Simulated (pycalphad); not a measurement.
Effect of Ta content in Al-Ta

CALPHAD calculation (pycalphad, COST 507 light-alloy database (1999)), 1 atm. These are 1990s assessments: newer ones move some temperatures and phases. Amounts are mole fractions of atoms.

```tsv
alloy	liquidus (K)	first solid	solidus (K)	phases at 1300 K
Al-15.45Ta (at.%)	1861	AL3M_D022	934	AL3M_D022 0.61, LIQUID 0.39
Al-46.35Ta (at.%)	1866	SIGMA	1820	AL3TA2_L 0.65, SIGMA 0.35
Al-61.8Ta (at.%)	2234	SIGMA	1905	SIGMA 1.00
```

Database names, with the compositions (at.%) that they take in these runs: AL3M_D022: Al 75 Ta 25; SIGMA: Ta 57-71 Al 29-43; AL3TA2_L: Al 60 Ta 40.
